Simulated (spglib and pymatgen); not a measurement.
# NaCu2H2(SeO5)2 structure problem

The cell below is in an arbitrary setting: basis, origin, orientation and order of atoms are not standard.

```xyz
17
Lattice="4.7105 -3.1811 0.0000 9.4209 0.0000 0.0000 -4.0775 0.0000 6.7968" Properties=species:S:1:pos:R:3 pbc="T T T"
Cu     3.6897    -2.6687     2.9536
Cu     8.4001    -2.6687     2.9536
H      4.8848    -1.0782     1.5690
H      7.2050    -1.0782     4.3381
Na     4.0061    -1.0782     6.3520
O      7.4514    -1.0782     3.3729
O      6.7297    -1.0782     6.1039
O     12.1025    -2.4823     1.2686
O      4.6384    -1.0782     2.5342
O      4.6978    -2.8551     4.6385
O      1.2826    -1.0782     6.6000
O      2.3472    -1.0782     4.1376
O      7.3920    -2.8551     1.2686
O      9.7426    -1.0782     1.7695
O      9.4082    -2.4823     4.6385
Se     1.7596    -1.0782     0.9179
Se     0.9093    -1.0782     4.9892
```

**Question.** Determine the space group and list the independent atoms.

**Answer.** Monoclinic, point group 2/m, Pearson symbol mS34; the primitive cell holds 17 atoms. Sites, in one of the equivalent choices of origin:

Space group C2/m (No. 12); a = 9.421 Å, b = 6.362 Å, c = 7.926 Å, α = 90.00°, β = 120.96°, γ = 90.00°

```
atom  site  symmetry       x       y       z
----  ----  --------  ------  ------  ------
Na      2d       2/m  0.0000  0.5000  0.5000
Cu      4e        -1  0.2500  0.2500  0.0000
H       4i         m  0.2113  0.5000  0.2037
Se      4i         m  0.0845  0.0000  0.2995
O       4i         m  0.1829  0.0000  0.1742
O       4i         m  0.2267  0.0000  0.5365
O       8j         1  0.4643  0.2793  0.2479
O       4i         m  0.1760  0.5000  0.0617
```

Structure: Materials Project mp-722515, relaxed with DFT. (spglib and pymatgen; tolerance 0.01 Å.)
